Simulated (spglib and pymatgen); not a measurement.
**Al₉Fe₂ in P2₁/c**

Space group P2₁/c (No. 14); a = 6.1101 Å, b = 6.3083 Å, c = 8.6803 Å, α = 90.00°, β = 95.19°, γ = 90.00°

```
atom  site  symmetry       x       y       z
----  ----  --------  ------  ------  ------
Al      2a        -1  0.0000  0.0000  0.0000
Al      4e         1  0.5838  0.4532  0.2317
Al      4e         1  0.0791  0.3010  0.2271
Al      4e         1  0.3905  0.3131  0.4961
Al      4e         1  0.2197  0.6178  0.0461
Fe      4e         1  0.7364  0.1179  0.1654
```

**Question.** Expand the sites to the full conventional cell.

**Answer.** 22 atoms, in fractional coordinates:

| atom | x | y | z |
|---|---|---|---|
| Al | 0.0000 | 0.0000 | 0.0000 |
| Al | 0.0000 | 0.5000 | 0.5000 |
| Al | 0.4162 | 0.5468 | 0.7683 |
| Al | 0.4162 | 0.9532 | 0.2683 |
| Al | 0.5838 | 0.0468 | 0.7317 |
| Al | 0.5838 | 0.4532 | 0.2317 |
| Al | 0.0791 | 0.1990 | 0.7271 |
| Al | 0.0791 | 0.3010 | 0.2271 |
| Al | 0.9209 | 0.6990 | 0.7729 |
| Al | 0.9209 | 0.8010 | 0.2729 |
| Al | 0.3905 | 0.1869 | 0.9961 |
| Al | 0.3905 | 0.3131 | 0.4961 |
| Al | 0.6095 | 0.6869 | 0.5039 |
| Al | 0.6095 | 0.8131 | 0.0039 |
| Al | 0.2197 | 0.6178 | 0.0461 |
| Al | 0.2197 | 0.8822 | 0.5461 |
| Al | 0.7803 | 0.1178 | 0.4539 |
| Al | 0.7803 | 0.3822 | 0.9539 |
| Fe | 0.2636 | 0.6179 | 0.3346 |
| Fe | 0.2636 | 0.8821 | 0.8346 |
| Fe | 0.7364 | 0.1179 | 0.1654 |
| Fe | 0.7364 | 0.3821 | 0.6654 |

Structure: Materials Project mp-1191778, relaxed with DFT. (spglib and pymatgen; tolerance 0.01 Å.)
